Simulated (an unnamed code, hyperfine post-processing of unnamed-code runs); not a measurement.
# A contact shift by hand: 19F in Li3Ni2O2F3

A spin-polarised calculation (DFT, PBEsol+U, plane-wave PAW, default files (PAW set soft_2), collinear spin, scalar-relativistic; the unnamed code) with all Ni moments parallel (S = 1 each) puts a spin density ρ↑ − ρ↓ of 0.3499 e/Å³, counted along the moments, at one F nucleus (bonded to 1 Ni at 2.17 Å). Take g = 2, spin-only moments and Θ = 0 K (a pure Curie law); γ/2π of 19F is 40.0776 MHz/T.

**Task.** Find the contact field, the hyperfine constant and the contact shift at 320 K and 360 K, supposing that the crystal is a paramagnet with these local moments at both.

1. A spin density ρ_s carries a moment density μB ρ_s, and the contact field is B_c = (2μ₀/3) μB ρ_s. For 1 e/Å³ that is 7.769 T, so B_c = 2.718 T.

2. With H = A S·I summed over the ions, A = γB_c/(2πS) = 40.0776 × 2.718 / 1 = 109 MHz.

3. In a field B0 the paramagnet reaches only a fraction of saturation, M/M_sat = g μB (S + 1) B0 / [3 k_B (T − Θ)]. At 320 K this is 2.7988e-03 per tesla, or 3.27 % at 11.7 T.

4. The shift is that fraction of B_c over B0, so B0 drops out: δ = 2.718 × 2.7988e-03 × 10⁶ = 7610 ppm at 320 K.

5. At 360 K it scales by (320 − Θ)/(360 − Θ) = 0.889, to 6760 ppm.

6. The sign says that the spin at the nucleus is parallel to the Ni moments. Over this level and the 2 others of the session's ladder with the same moment and an open gap (any hybrids aside), the field runs from 2.61 to 3.10 T. Spin flips in this cell gave a rough Θ of 53 K, not relied on, which would scale the first shift by 1.20. The flip reverses only 4 of the 8 nearest couplings; if all are alike and farther ones are small, Θ would be near 106 K, and at 320 K every shift would be 1.49 times the value at Θ = 0. Orbital and pseudocontact parts are not included.

Wall times in the study that this comes from, which may hold more runs than are used here (unnamed code, Li3Ni2O2F3, 10 atoms), all on 4 threads of Arm Neoverse V1, shared host:

| run | level | k-mesh | cutoff | runs | wall time |
| --- | --- | --- | --- | --- | --- |
| relaxation of atoms and fields at the nuclei | PBEsol+U, spin-polarised | 8×8×8 | 420 eV | 1 | 45 s |
| SCF and fields at the nuclei | PBEsol+U, spin-polarised | 10×10×10 | 420 eV | 3 | 62 s to 1.8 min each |
| SCF and fields at the nuclei | r2SCAN, spin-polarised | 10×10×10 | 500 eV | 1 | 89 s |
| SCF and fields at the nuclei (altered settings) | PBEsol+U, spin-polarised | 10×10×10 | 420 eV | 1 | 47 s |

[Hosts, paths, dates, database ids (printed as entryN), source tags and the programs' standing remarks are cut or masked in the printed files.]
